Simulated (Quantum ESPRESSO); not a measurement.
Quantum ESPRESSO run on Tl (P6_3/mmc, 2 atoms in the cell): self-consistent single point

Method: PBE, PseudoDojo standard norm-conserving (PBE) pseudopotentials (plane waves; Quantum ESPRESSO 7.5).

Input as run:

```fortran
&CONTROL
  calculation = 'scf'
  prefix = 'pwscf'
  outdir = './tmp/'
  pseudo_dir = './'
  verbosity = 'high'
  tprnfor = .true.
  tstress = .true.
/
&SYSTEM
  ibrav = 0
  celldm(1) = 6.518837521
  nat = 2
  ntyp = 1
  ecutwfc = 65
  occupations = 'smearing'
  smearing = 'gaussian'
  degauss = 0.0073499
/
&ELECTRONS
  conv_thr = 1.0d-10
  mixing_beta = 0.7
/
ATOMIC_SPECIES
Tl   204.3800  Tl.upf
ATOMIC_POSITIONS {bohr}
Tl    3.259418761    1.881826299    2.599998586
Tl    3.259418761   -1.881826299    7.799995757
K_POINTS {automatic}
8 8 4  0 0 0
CELL_PARAMETERS {alat}
   0.500000000    -0.866025404     0.000000000
   0.500000000     0.866025404     0.000000000
   0.000000000     0.000000000     1.595375603
```

The program printed (abridged):

```
     Message from routine setup:
     using ibrav=0 with symmetry is DISCOURAGED, use correct ibrav instead
     G-vector sticks info
     --------------------
     sticks:   dense  smooth     PW     G-vecs:    dense   smooth      PW
     Sum         757     757    223                27137    27137    4259

     bravais-lattice index     =            0
     lattice parameter (alat)  =       6.5188  a.u.
     unit-cell volume          =     382.7402 (a.u.)^3
     number of atoms/cell      =            2
     number of atomic types    =            1
     number of electrons       =        26.00
     number of Kohn-Sham states=           17
     kinetic-energy cutoff     =      65.0000  Ry
     charge density cutoff     =     260.0000  Ry
     scf convergence threshold =      1.0E-10
     mixing beta               =       0.7000
     number of iterations used =            8  plain     mixing
     Exchange-correlation= PBE
                           (   1   4   3   4   0   0   0)

     crystal axes: (cart. coord. in units of alat)
               a(1) = (   0.500000  -0.866025   0.000000 )
               a(2) = (   0.500000   0.866025   0.000000 )
               a(3) = (   0.000000   0.000000   1.595376 )

     reciprocal axes: (cart. coord. in units 2 pi/alat)
               b(1) = (  1.000000 -0.577350  0.000000 )
               b(2) = (  1.000000  0.577350 -0.000000 )
               b(3) = ( -0.000000  0.000000  0.626812 )

     ./Tl.upf
     Pseudo is Norm-conserving + core correction, Zval = 13.0
     Using radial grid of 2026 points,  8 beta functions with:

     atomic species   valence    mass     pseudopotential
     Tl               13.00   204.38000     Tl( 1.00)

     24 Sym. Ops., with inversion, found (12 have fractional translation)

   Cartesian axes

     site n.     atom                  positions (alat units)
         1        Tl     tau(   1) = (   0.5000000   0.2886751   0.3988439  )
         2        Tl     tau(   2) = (   0.5000000  -0.2886751   1.1965317  )

   Crystallographic axes

     site n.     atom                  positions (cryst. coord.)
         1        Tl     tau(   1) = (  0.3333333  0.6666667  0.2500000  )
         2        Tl     tau(   2) = (  0.6666667  0.3333333  0.7500000  )

     number of k points=    30  Gaussian smearing, width (Ry)=  0.0073
                       cart. coord. in units 2pi/alat
        k(    1) = (   0.0000000   0.0000000   0.0000000), wk =   0.0078125
        k(    2) = (   0.0000000   0.0000000   0.1567029), wk =   0.0156250
        k(    3) = (   0.0000000   0.0000000  -0.3134058), wk =   0.0078125
   [... 27 lines left out ...]

     Dense  grid:    27137 G-vectors     FFT dimensions: (  36,  36,  54)

     Initial potential from superposition of free atoms

     starting charge      25.9900, renormalised to      26.0000

     Self-consistent Calculation

     iteration #  1     ecut=    65.00 Ry     beta= 0.70
     Davidson diagonalization with overlap

---- Real-time Memory Report at c_bands before calling an iterative solver
            81 MiB given to the printing process from OS
            48 MiB allocation reported by mallinfo(arena+hblkhd)
------------------
     ethr =  1.00E-02,  avg # of iterations =  3.2

     Threshold (ethr) on eigenvalues was too large:
     Diagonalizing with lowered threshold

     Davidson diagonalization with overlap

---- Real-time Memory Report at c_bands before calling an iterative solver
            85 MiB given to the printing process from OS
            48 MiB allocation reported by mallinfo(arena+hblkhd)
------------------
     ethr =  3.27E-05,  avg # of iterations =  6.4

     total energy              =    -242.26457184 Ry
     estimated scf accuracy    <       0.01120706 Ry

     iteration #  2     ecut=    65.00 Ry     beta= 0.70
     Davidson diagonalization with overlap

---- Real-time Memory Report at c_bands before calling an iterative solver
            91 MiB given to the printing process from OS
            58 MiB allocation reported by mallinfo(arena+hblkhd)
------------------
     ethr =  4.31E-05,  avg # of iterations =  2.0

     total energy              =    -242.26777926 Ry
     estimated scf accuracy    <       0.00127207 Ry

     iteration #  3     ecut=    65.00 Ry     beta= 0.70
     Davidson diagonalization with overlap

---- Real-time Memory Report at c_bands before calling an iterative solver
            91 MiB given to the printing process from OS
            59 MiB allocation reported by mallinfo(arena+hblkhd)
------------------
     ethr =  4.89E-06,  avg # of iterations =  2.3

     total energy              =    -242.26802136 Ry
     estimated scf accuracy    <       0.00001867 Ry

   [... 2 blocks of this kind left out ...]

     iteration #  6     ecut=    65.00 Ry     beta= 0.70
     Davidson diagonalization with overlap

---- Real-time Memory Report at c_bands before calling an iterative solver
            94 MiB given to the printing process from OS
            61 MiB allocation reported by mallinfo(arena+hblkhd)
------------------
     ethr =  3.88E-10,  avg # of iterations =  2.0

     total energy              =    -242.26802598 Ry
     estimated scf accuracy    <          1.4E-09 Ry

     iteration #  7     ecut=    65.00 Ry     beta= 0.70
     Davidson diagonalization with overlap

---- Real-time Memory Report at c_bands before calling an iterative solver
            94 MiB given to the printing process from OS
            62 MiB allocation reported by mallinfo(arena+hblkhd)
------------------
     ethr =  5.42E-12,  avg # of iterations =  4.4

     End of self-consistent calculation

          k = 0.0000 0.0000 0.0000 (  3417 PWs)   bands (ev):

    -0.9091  -0.6718  -0.6537  -0.6537  -0.5988  -0.5988  -0.5380  -0.5380
    -0.1922  -0.1922   0.8284   5.8396   8.0634  18.9262  18.9262  21.0170
    21.0170

     occupation numbers
     1.0000   1.0000   1.0000   1.0000   1.0000   1.0000   1.0000   1.0000
     1.0000   1.0000   1.0000   1.0000   1.0000   0.0000   0.0000   0.0000
     0.0000

          k = 0.0000 0.0000 0.1567 (  3405 PWs)   bands (ev):

    -0.8652  -0.6927  -0.6927  -0.6884  -0.6327  -0.6327  -0.4399  -0.4399
    -0.2166  -0.2166   1.1797   4.0972  10.4905  18.6860  19.1973  19.1973
    20.6940

     occupation numbers
     1.0000   1.0000   1.0000   1.0000   1.0000   1.0000   1.0000   1.0000
     1.0000   1.0000   1.0000   1.0000   1.0000   0.0000   0.0000   0.0000
     0.0000

   [... 28 blocks of this kind left out ...]

     the Fermi energy is    10.9729 ev

!    total energy              =    -242.26802598 Ry
     estimated scf accuracy    <          7.0E-11 Ry
     smearing contrib. (-TS)   =      -0.00085573 Ry
     internal energy E=F+TS    =    -242.26717025 Ry

     The total energy is F=E-TS. E is the sum of the following terms:
     one-electron contribution =     -37.78805021 Ry
     hartree contribution      =      40.71879358 Ry
     xc contribution           =     -75.81186702 Ry
     ewald contribution        =    -169.38604660 Ry

     convergence has been achieved in   7 iterations

     Forces acting on atoms (cartesian axes, Ry/au):

     atom    1 type  1   force =     0.00000000   -0.00000000    0.00000000
     atom    2 type  1   force =     0.00000000    0.00000000    0.00000000

     Total force =     0.000000     Total SCF correction =     0.000000

          total   stress  (Ry/bohr**3)                   (kbar)     P=       39.64
   0.00027146   0.00000000   0.00000000           39.93        0.00        0.00
   0.00000000   0.00027146   0.00000000            0.00       39.93        0.00
   0.00000000   0.00000000   0.00026542            0.00        0.00       39.04

   JOB DONE.
```

The run converged in 7 iterations.

The starting cell has typed, rounded lattice constants, without a prior relaxation at this level. Its lattice was rescaled by up to half a per cent. With a pressure of about 4 GPa the cell is away from its equilibrium volume at this level.
